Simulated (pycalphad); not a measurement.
CALPHAD calculation (pycalphad, COST 507 light-alloy database (1999)), 1 atm. These are 1990s assessments: newer ones move some temperatures and phases. The system is extrapolated from its subsystems; higher-order compounds may be missing. Amounts are mole fractions of atoms.

Give the equilibrium state of Al-6.36Cr-0.72Cu (at.%) at 652 °C.

AL13CR2, fraction 0.471, with 13.3 Cr, no Cu at.%; liquid, fraction 0.439, with 0.11 Cr, 1.6 Cu at.%; fcc, fraction 0.090, with 0.32 Cr, 0.15 Cu at.%.

Give the equilibrium state of Al-6.36Cr-0.72Cu (at.%) at 527 °C.


```
T = 800.00 K, P = 101325 Pa, N = 1 mol of atoms
G = -35287 J/mol, H = 8160 J/mol, S = 54.31 J/(mol K)  (SER reference)
chemical potentials (J/mol): Al -30262, Cr -103885, Cu -77841
phase             fraction      x(Al)      x(Cr)      x(Cu)
FCC_A1              0.5274     0.9852     0.0011     0.0137
AL13CR2             0.4726     0.8667     0.1333       none
```

Database names, with the compositions (at.%) that they take in these runs: AL13CR2: Al 87 Cr 13. FCC_A1 is fcc. An entry "none" or "no" means that the model of the phase leaves that element out.
